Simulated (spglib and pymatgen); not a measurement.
**Cs₃TaS₄: one structure**

```cif
data_Cs12S16Ta4
_chemical_formula_sum 'Cs12 Ta4 S16'
_space_group_name_H-M_alt 'Pnma'
_space_group_IT_number 62
_space_group_name_Hall '-P 2ac 2n'
_cell_length_a 10.02699
_cell_length_b 11.68713
_cell_length_c 10.09965
_cell_angle_alpha 90.000
_cell_angle_beta 90.000
_cell_angle_gamma 90.000
loop_
_atom_site_label
_atom_site_type_symbol
_atom_site_symmetry_multiplicity
_atom_site_Wyckoff_symbol
_atom_site_fract_x
_atom_site_fract_y
_atom_site_fract_z
_atom_site_occupancy
Cs1 Cs 8 d 0.04997 0.54081 0.29005 1
Cs2 Cs 4 c 0.14605 0.25000 0.08138 1
Ta1 Ta 4 c 0.22131 0.25000 0.51481 1
S1 S 4 c 0.20446 0.25000 0.73962 1
S2 S 4 c 0.01188 0.25000 0.42612 1
S3 S 8 d 0.33216 0.08913 0.45148 1
```

**Question.** Which lines does a powder of this crystal give with Cu Kα radiation (λ = 1.54184 Å)?

**Answer.** Simulated powder pattern, Cu Kα, λ = 1.54184 Å (kinematic, ideal powder, no thermal factors, no anomalous dispersion; the 30 strongest lines at most, above 1 %, up to 2θ = 90°):

```csv
2θ (°),I/Imax (%),hkl
14.57,48,(111)
15.16,12,(020)
19.26,19,(210)
19.77,26,(201)
21.11,12,(112)
23.28,100,(022)
23.38,81,(220)
24.49,18,(031)
24.94,31,(122)
25.03,62,(202)
26.18,13,(212)
27.57,21,(013)
29.00,27,(113)
29.03,50,(230)
29.16,30,(311)
30.37,24,(231)
30.60,34,(040)
31.95,20,(123)
33.04,11,(312)
35.61,25,(223)
36.95,13,(401)
39.93,18,(242)+(124)
40.15,12,(421)
42.99,18,(224)
44.73,13,(333)
46.69,19,(432)
51.79,13,(135)
52.09,15,(531)
53.61,11,(450)
55.43,13,(325)
```

The structure is the DFT-relaxed one (GGA, GGA+U or r2SCAN) of Materials Project entry mp-17054. By spglib and pymatgen, symprec 0.01 Å.
